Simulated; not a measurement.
Checking a run of the unnamed code on SrFe3 (Pm-3m, 4 atoms in the cell). The aim is a self-consistent single point with DFT, PBE, plane waves, default PAW files.

Cell that was meant: a = 4.3509 Å, b = 4.3509 Å, c = 4.3509 Å, α = 90.00°, β = 90.00°, γ = 90.00°.

Part of the input:

Input for the unnamed code:
```yaml
    - { symbol: Fe, position_ang: [2.17546950, 0.00000000, 2.17546950], spin: 4.0 }
    - { symbol: Sr, position_ang: [0.00000000, 0.00000000, 0.00000000] }
kpoints:
  mp_grid: { grid: [1, 1, 1] }
hamiltonian:
  xc: pbe
  pseudopotentials: { kind: paw }
```

Output, abridged:

```
WARN basis.ecutwfc = 420 eV, the default
WARN dft: RAYON_NUM_THREADS=1 ignored (pool sized by the plan → 1); use --threads N
   [... lines left out ...]
Magnetic group: BNS 221.92 (UNI 1594), of the structure as read, at distance tolerance 4.4e-5 Å
k-points: 1
Initial density: superposition of atomic densities (chi_scale 0.1, normalization cell, long waves kept (reshape's long-wave potential 0.00 eV rms))
Starting moments: Σ|m| = 12 μB on 3 of 4 sites
Initial wavefunctions: pseudopotential atomic-orbital guess
Eigensolver: davidson
Functional: x = pbe(κ = 0.804, μ = 0.2195149727645171), c = pbe(β = 0.06672455060314922)
SCF iter   1: F=—  HF=-16983.240599 eV  |F-HF|=—  |Δ(HF+E_count)|=         —  Δρ=1.14e-1 (↑1.14e-1 ↓5.73e-2)  dr2=6.50e0  dr2_m=4.95e0  M=8.107 μB ∫|m|=8.815 μB  β_m=0.30  ethr=3.10e-3  ⟨swp⟩=7.0  Hψ=377  notcnv=0
Mixer restart at iter 1: flushing history
all-band conjugate gradients solve this SCF's bands
preconditioner: auto → Kerker (q_TF=auto, 2.573 Å⁻¹)
   [... lines left out ...]
SCF iter  12: F=—  HF=-16984.612812 eV  |F-HF|=—  |Δ(HF+E_count)|=   7.50e-7  S|Δr|=  3.79e-12  Δρ=6.52e-6 (↑6.52e-6 ↓3.50e-6)  dr2=1.01e-7  dr2_m=3.03e-9  M=6.000 μB ∫|m|=7.480 μB  β_m=0.71  ethr=1.72e-10  ⟨swp⟩=10.5  Hψ=494  notcnv=0
SCF iter  13: F=-16984.612812 eV  HF=-16984.612812 eV  |F-HF|=2.56e-9  |Δ(HF+E_count)|=   8.56e-9  S|Δr|=  1.90e-12  Δρ=1.98e-6 (↑8.66e-7 ↓1.98e-6)  dr2=6.00e-9  dr2_m=4.44e-10  M=6.000 μB ∫|m|=7.480 μB  ethr=1.72e-10  ⟨swp⟩=4.5  Hψ=262  notcnv=0
SCF 1 converged in 13 iterations: F = -16984.612812 eV  dr2 = 6.00e-9
Stability not checked (fill_not_monotonic)
Magnetization: 6.0000 μB (32.0000 up, 26.0000 down)
Absolute magnetization: 7.4804 μB (∫|ρ↑−ρ↓|, with the PAW one-centre terms)
Spin contamination: 0.2012 ħ² per cell (⟨S²⟩ above its minimum at these occupations)
Per-site moments (μB) at R_I (Å): [(2.231115454369478, 1.2690886194644688), (2.2311154543694793, 1.2690886194644688), (2.2311154543694784, 1.2690886194644688), (-0.19187797781258398, 1.2690886194644688)]
Free energy (F): -16984.612812 eV
   [... lines left out ...]
Fermi energy:    11.943744 eV
   [... lines left out ...]
   [... zero for the other atoms too ...]
--- Stress (GPa, compression-positive) ---
      -25.822067      -0.000000       0.000000
       -0.000000     -25.822067       0.000000
        0.000000       0.000000     -25.822067
  P = ⅓ Tr σ = -25.8221 GPa (-258.221 kbar)
  The stress holds the Pulay correction. Without it, at fixed plane waves, as pw.x and ABINIT print it: P = -25.8898 GPa
```

Problem. Is this run sound? If not, what is wrong?

Solution. The run is not sound. The fault is a single k-point for a small metallic cell. One k-point cannot sample the Fermi surface of a small cell. To fix it, use a converged k-point mesh. The run converged in 13 iterations without an error; against the sound input the free energy drops by 766 meV/atom, the pressure goes from -8.30 to -25.82 GPa and the size of the net moment goes from 1.95 to 1.50 μB/atom.

The sound input it was made from differs as follows (other fixes are possible):
```diff
-  mp_grid: { grid: [1, 1, 1] }
+  mp_grid: { grid: [6, 6, 6] }
```

With that input, the run converged in 14 iterations: free energy E − TS (on the zero of these files) -16981.5493 eV; Fermi level (on the code's own zero) 10.76 eV; pressure -8.30 GPa; size of the cell's spin moment 7.81 μB (DFT, PBE, plane waves, default PAW files).

On the sound input: the starting cell was generated: these elements placed on a structure prototype, without a prior relaxation; it need not be a known phase or ordering of this composition. The magnetic order is the one reached from the typed start; others were not searched systematically. With a pressure of about -8 GPa the cell is away from its equilibrium volume at this level. The unnamed code's pressure includes its estimate of the finite-basis (Pulay) stress.
